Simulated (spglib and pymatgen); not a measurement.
Total pair distribution g(r) of the ideal crystal, all pairs weighted alike, broadened by a Gaussian of σ = 0.08 Å:

(r (Å), g(r)): (2.3, 0.00); (2.4, 0.01); (2.5, 0.39); (2.6, 3.83); (2.7, 8.74); (2.8, 4.76); (2.9, 0.61); (3.0, 0.02); (3.1, 0.00); (3.2, 0.00); (3.3, 0.00); (3.4, 0.00); (3.5, 0.00); (3.6, 0.03); (3.7, 0.57); (3.8, 2.10); (3.9, 1.61); (4.0, 0.26); (4.1, 0.01); (4.2, 0.10); (4.3, 0.48); (4.4, 0.49); (4.5, 0.22); (4.6, 1.55); (4.7, 4.36); (4.8, 2.68); (4.9, 0.39); (5.0, 0.56); (5.1, 2.25); (5.2, 1.92); (5.3, 0.46); (5.4, 0.79); (5.5, 1.04); (5.6, 0.29); (5.7, 0.02); (5.8, 0.00); (5.9, 0.09); (6.0, 0.90)

Task: To which candidate does the pair distribution belong?
A. Si2W, I4/mmm (No. 139), a = b = 3.2147 Å, c = 7.8021 Å, α = β = γ = 90.00°
B. WS2, P6₃/mmc (No. 194), a = b = 3.1842 Å, c = 12.9783 Å, α = β = 90.00°, γ = 120.00°
C. Ru3W, P6₃/mmc (No. 194), a = b = 5.4715 Å, c = 4.3541 Å, α = β = 90.00°, γ = 120.00°
D. Te2W, P6₃/mmc (No. 194), a = b = 3.5616 Å, c = 14.8472 Å, α = β = 90.00°, γ = 120.00°

Result: C, Ru3W, P6₃/mmc (No. 194), a = b = 5.4715 Å, c = 4.3541 Å, α = β = 90.00°, γ = 120.00°

Other candidates: WS2, DFT-relaxed, Materials Project mp-224; Si2W, DFT-relaxed, Materials Project mp-1620; Te2W, DFT-relaxed, Materials Project mp-1019322.

Coordinates from mp-862655 of the Materials Project (computed, not measured). (spglib and pymatgen; tolerance 0.01 Å.)
